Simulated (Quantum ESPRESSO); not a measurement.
Field gradients of BaSiO3 from the PAW reconstruction of the field gradient on a scalar-relativistic PBE ground state (a modified build of Quantum ESPRESSO, JTH datasets). The input of pw.x:

```
&CONTROL
  calculation = 'scf'
  prefix = 'x'
  pseudo_dir = './pseudo'
  outdir = './out'
  tprnfor = .true.
/
&SYSTEM
  ibrav = 0
  nat = 20
  ntyp = 3
  ecutwfc = 45
  ecutrho = 180
  occupations = 'fixed'
  nbnd = 68
/
&ELECTRONS
  conv_thr = 1e-11
/
ATOMIC_SPECIES
Ba 137.327 Ba.GGA_PBE-JTH.UPF
Si 28.085 Si.GGA_PBE-JTH.UPF
O 15.999 O.GGA_PBE-JTH.UPF
CELL_PARAMETERS angstrom
    4.638020000000     0.000000000000     0.000000000000
    0.000000000000     5.691670000000     0.000000000000
    0.000000000000     0.000000000000    12.707910000000
ATOMIC_POSITIONS crystal
Ba     0.729410000000     0.815600000000     0.857910000000
Ba     0.770590000000     0.184400000000     0.357910000000
Ba     0.229410000000     0.684400000000     0.142090000000
Ba     0.270590000000     0.315600000000     0.642090000000
Si     0.181080000000     0.303470000000     0.927030000000
Si     0.318920000000     0.696530000000     0.427030000000
Si     0.681080000000     0.196530000000     0.072970000000
Si     0.818920000000     0.803470000000     0.572970000000
O      0.240220000000     0.580170000000     0.906360000000
O      0.259780000000     0.419830000000     0.406360000000
O      0.740220000000     0.919830000000     0.093640000000
O      0.759780000000     0.080170000000     0.593640000000
O      0.249510000000     0.121640000000     0.832520000000
O      0.250490000000     0.878360000000     0.332520000000
O      0.749510000000     0.378360000000     0.167480000000
O      0.750490000000     0.621640000000     0.667480000000
O      0.670840000000     0.723180000000     0.457440000000
O      0.829160000000     0.276820000000     0.957440000000
O      0.170840000000     0.776820000000     0.542560000000
O      0.329160000000     0.223180000000     0.042560000000
K_POINTS automatic
5 4 2 0 0 0
```
The cell comes from the Materials Project (a computed structure). It is BaSiO3 in P2₁2₁2₁; whether this form has been observed was not checked. Stability against distortions was not tested. Forces on the atoms reach 0.20 eV/Å at this level.

Vzz is the sum of three terms, each taken along its main axis: the smooth valence density, the ions (nucleus and frozen core) with the augmentation charges of all other spheres, and the all-electron minus smooth density in the atom's own sphere. The split hangs on the datasets.  Cores are frozen. Against all-electron runs on small test molecules, this scheme's |Vzz| missed by −6 % on Si, −2 to +6 % on O. Ba had no test against all-electron runs. Spin–orbit coupling is left out, a limit on Ba.

| site | smooth valence density | ions and other spheres | own sphere | Vzz (a.u.) |
|---|---|---|---|---|
| Ba (atoms 1, 2, 3, 4) | 0.051 | -0.041 | … | … |
| Si (atoms 5, 6, 7, 8) | -0.161 | 0.109 | … | … |
| O1 (atoms 9, 10, 11, 12) | -0.187 | 0.300 | … | … |
| O2 (atoms 13, 14, 15, 16) | -0.134 | 0.259 | … | … |
| O3 (atoms 17, 18, 19, 20) | -0.209 | 0.389 | … | … |

Fill in the missing entries.


- Ba (atoms 1, 2, 3, 4), own sphere: 0.977
- Ba (atoms 1, 2, 3, 4), Vzz (a.u.): 0.987
- Si (atoms 5, 6, 7, 8), own sphere: -0.364
- Si (atoms 5, 6, 7, 8), Vzz (a.u.): -0.416
- O1 (atoms 9, 10, 11, 12), own sphere: 0.290
- O1 (atoms 9, 10, 11, 12), Vzz (a.u.): 0.402
- O2 (atoms 13, 14, 15, 16), own sphere: 0.330
- O2 (atoms 13, 14, 15, 16), Vzz (a.u.): 0.455
- O3 (atoms 17, 18, 19, 20), own sphere: 0.540
- O3 (atoms 17, 18, 19, 20), Vzz (a.u.): 0.720
